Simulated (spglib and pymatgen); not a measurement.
```cif
data_La6Mg3O18Ti3
_chemical_formula_sum 'La6 Mg3 Ti3 O18'
_space_group_name_H-M_alt 'R-3 :H'
_space_group_IT_number 148
_space_group_name_Hall '-R 3'
_cell_length_a 5.63390
_cell_length_b 5.63390
_cell_length_c 13.58222
_cell_angle_alpha 90.000
_cell_angle_beta 90.000
_cell_angle_gamma 120.000
loop_
_atom_site_label
_atom_site_type_symbol
_atom_site_symmetry_multiplicity
_atom_site_Wyckoff_symbol
_atom_site_fract_x
_atom_site_fract_y
_atom_site_fract_z
_atom_site_occupancy
La1 La 6 c 0.00000 0.00000 0.24961 1
Mg1 Mg 3 b 0.00000 0.00000 0.50000 1
Ti1 Ti 3 a 0.00000 0.00000 0.00000 1
O1 O 18 f 0.23494 0.32285 0.08215 1
```

Task: Compute the powder pattern for Ag Kα radiation (λ = 0.560885 Å).

Result: Simulated powder pattern, Ag Kα, λ = 0.560885 Å (kinematic, ideal powder, no thermal factors, no anomalous dispersion; the 30 strongest lines at most, above 1 %, up to 2θ = 30°):

| 2θ (°) | d (Å) | I/Imax (%) | hkl |
|---|---|---|---|
| 7.00 | 4.592 | 2.7 | (1 0 -1 1) |
| 8.12 | 3.962 | 63 | (0 1 -1 2) |
| 11.43 | 2.817 | 94 | (1 1 -2 0) |
| 11.55 | 2.787 | 100 | (1 0 -1 4) |
| 13.47 | 2.392 | 4.6 | (1 1 -2 3)+(2 -1 -1 3) |
| 14.03 | 2.296 | 43 | (2 0 -2 2) |
| 14.23 | 2.264 | 17 | (0006) |
| 16.28 | 1.981 | 67 | (0 2 -2 4) |
| 17.66 | 1.827 | 1.1 | (2 1 -3 1)+(3 -1 -2 1) |
| 18.13 | 1.780 | 20 | (3 -2 -1 2)+(1 2 -3 2) |
| 18.29 | 1.765 | 16 | (2 -1 -1 6)+(1 1 -2 6) |
| 19.86 | 1.626 | 29 | (3 0 -3 0) |
| 19.93 | 1.621 | 48 | (2 1 -3 4)+(3 -1 -2 4) |
| 20.15 | 1.603 | 22 | (0 1 -1 8) |
| 22.97 | 1.408 | 19 | (2 2 -4 0) |
| 23.22 | 1.394 | 22 | (2 0 -2 8) |
| 24.04 | 1.347 | 1.0 | (4 -3 -1 1)+(1 3 -4 1) |
| 24.40 | 1.327 | 7.1 | (4 -1 -3 2)+(3 1 -4 2) |
| 24.52 | 1.321 | 11 | (3 0 -3 6)+(0 3 -3 6) |
| 24.75 | 1.308 | 4.0 | (1 0 -1 10) |
| 25.78 | 1.257 | 20 | (1 3 -4 4)+(4 -3 -1 4) |
| 25.95 | 1.249 | 22 | (3 -2 -1 8)+(1 2 -3 8) |
| 27.02 | 1.201 | 4.1 | (0 4 -4 2) |
| 27.12 | 1.196 | 9.0 | (2 2 -4 6)+(4 -2 -2 6) |
| 27.34 | 1.187 | 5.6 | (0 2 -2 10) |
| 28.28 | 1.148 | 9.3 | (4 0 -4 4) |
| 28.69 | 1.132 | 4.0 | (0 0 0 12) |
| 29.42 | 1.104 | 7.3 | (2 3 -5 2)+(5 -3 -2 2) |
| 29.72 | 1.094 | 5.1 | (2 1 -3 10)+(3 -1 -2 10) |

Coordinates from mp-1412249 of the Materials Project (computed, not measured). Worked out with spglib and pymatgen to 0.01 Å.
